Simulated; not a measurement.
Reaction: CH3BF2O (difluoro(methoxy)borane, SMILES COB(F)F) → BF2 (SMILES F[B]F, doublet) + CH3O (SMILES [O]C, doublet) (the B-O bond breaks)
Each species at its own B3LYP-D3(BJ)/def2-TZVP minimum, one conformer.

Property: bond dissociation energy (0 K, harmonic B3LYP-D3(BJ) zero-point energies), in kJ/mol. Open shells are spin-unrestricted; no spin-orbit coupling. CBS(X,Y): correlation extrapolated as X^-3, Hartree-Fock from the larger set. A bracket is a step between two methods taken in the basis named. The functionals are non-relativistic, so their misses hold any scalar relativity. 'core' is core correlation in cc-pwCVTZ, 'X2C' scalar relativity in cc-pVTZ-DK, both at CCSD(T).

Compared with CCSD(T)/CBS(cc-pVTZ,cc-pVQZ) + [CCSDT(Q) - CCSD(T)]/cc-pVDZ + core + X2C.

Task: Rank these levels by how close they come to it, closest first: PBE0/def2-TZVPD; CAM-B3LYP/def2-TZVPD; B3LYP/def2-TZVPD.

Result: CAM-B3LYP/def2-TZVPD (554.9 kJ/mol, difference -27.3), PBE0/def2-TZVPD (543.6 kJ/mol, difference -38.6), B3LYP/def2-TZVPD (538.0 kJ/mol, difference -44.2)
